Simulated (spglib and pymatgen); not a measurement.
Simulated powder pattern, Cu Kα1, λ = 1.54056 Å (kinematic, ideal powder, no thermal factors, no anomalous dispersion; the 14 strongest lines at most, above 1 %, up to 2θ = 90°):

| 2θ (°) | I/Imax (%) |
|---|---|
| 14.73 | 69 |
| 19.26 | 88 |
| 22.44 | 29 |
| 23.18 | 64 |
| 24.52 | 44 |
| 24.66 | 100 |
| 25.23 | 29 |
| 32.98 | 34 |
| 35.19 | 21 |
| 35.37 | 15 |
| 38.28 | 17 |
| 38.51 | 22 |
| 47.90 | 17 |
| 54.27 | 16 |

Q: Which structure gives this pattern?
A) Dy2Tc2O7, Fd-3m, origin choice 1 (No. 227), a = b = c = 10.3170 Å, α = β = γ = 90.00°
B) TcO3F, P2₁/c (No. 14), a = 6.0175 Å, b = 5.2627 Å, c = 9.5179 Å, α = γ = 90.00°, β = 93.25°
C) V2OF5, P3₂ (No. 145), a = b = 5.0908 Å, c = 13.2501 Å, α = β = 90.00°, γ = 120.00°
D) CaTcO3, Pnma (No. 62), a = 5.5945 Å, b = 7.7449 Å, c = 5.4202 Å, α = β = γ = 90.00°

A: B, TcO3F, P2₁/c (No. 14), a = 6.0175 Å, b = 5.2627 Å, c = 9.5179 Å, α = γ = 90.00°, β = 93.25°

Other candidates: Dy2Tc2O7, DFT-relaxed, Materials Project mp-558960; V2OF5, DFT-relaxed, Materials Project mp-1648259; CaTcO3, DFT-relaxed, Materials Project mp-1188853.

Coordinates from mp-555390 of the Materials Project (computed, not measured). Worked out with spglib and pymatgen to 0.01 Å.
